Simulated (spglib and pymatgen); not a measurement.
Total pair distribution g(r) of the ideal crystal, all pairs weighted alike, broadened by a Gaussian of σ = 0.08 Å:

```
r (Å) | g(r)
      1.6 |  0.00
      1.7 |  0.01
      1.8 | ### 0.26
      1.9 | ################ 1.56
      2.0 | ###################### 2.05
      2.1 | ####### 0.63
      2.2 | ##### 0.52
      2.3 | ############ 1.10
      2.4 | ########### 1.04
      2.5 | ##### 0.44
      2.6 | ### 0.31
      2.7 | ############# 1.22
      2.8 | #################### 1.92
      2.9 | ########## 0.99
      3.0 | #### 0.39
      3.1 | ############## 1.30
      3.2 | ############################## 2.85
      3.3 | ##################### 2.01
      3.4 | ############### 1.39
      3.5 | ########## 0.94
      3.6 | ######## 0.74
      3.7 | ######## 0.74
      3.8 | ###### 0.60
      3.9 | ######## 0.75
      4.0 | ######## 0.78
      4.1 | ##### 0.49
      4.2 | ### 0.33
      4.3 | ##### 0.45
      4.4 | ####### 0.69
      4.5 | ############ 1.15
      4.6 | ############### 1.39
      4.7 | ########## 0.97
      4.8 | ####### 0.67
      4.9 | #### 0.35
      5.0 | ### 0.29
      5.1 | ########### 1.07
      5.2 | ################### 1.80
      5.3 | ################# 1.58
      5.4 | ################ 1.55
      5.5 | #################### 1.88
      5.6 | ############### 1.42
      5.7 | ########### 1.04
      5.8 | ########## 0.93
      5.9 | ##### 0.49
      6.0 | #### 0.38
```

Task: Which structure gives this pair distribution?
A. CsMgFeF6, Imma (No. 74), a = 7.3891 Å, b = 7.4842 Å, c = 10.5272 Å, α = β = γ = 90.00°
B. Cs2NaAlF6, R-3m, hexagonal axes (No. 166), a = b = 6.2769 Å, c = 30.3891 Å, α = β = 90.00°, γ = 120.00°
C. Cs2NaFeF6, R-3m, hexagonal axes (No. 166), a = b = 6.3715 Å, c = 31.0507 Å, α = β = 90.00°, γ = 120.00°

Result: C, Cs2NaFeF6, R-3m, hexagonal axes (No. 166), a = b = 6.3715 Å, c = 31.0507 Å, α = β = 90.00°, γ = 120.00°

Other candidates: Cs2NaAlF6, DFT-relaxed, Materials Project mp-6528; CsMgFeF6, DFT-relaxed, Materials Project mp-1225928.

Structure: Materials Project mp-504611, relaxed with DFT. Analysis: spglib and pymatgen, 0.01 Å.
